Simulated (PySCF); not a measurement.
disilanyl anion (H5Si2), SMILES [SiH2-][SiH3], charge -1. The structure is a stationary point at PBE0-D3(BJ)/def2-SVPD.

Computed equilibrium geometry at PBE0-D3(BJ)/def2-SVPD (PySCF confirms it by a frequency run) as a Z-matrix, and its point group:
point group Cs.
```
Si
H 1 1.5181
H 1 1.5181 2 101.98
H 1 1.5217 2 101.71 3 -104.82
Si 1 2.3691 2 113.60 4 -132.54
H 5 1.5453 1 92.03 2 169.15
H 5 1.5453 6 94.21 1 92.19
```
Charge -1, spin multiplicity 1.
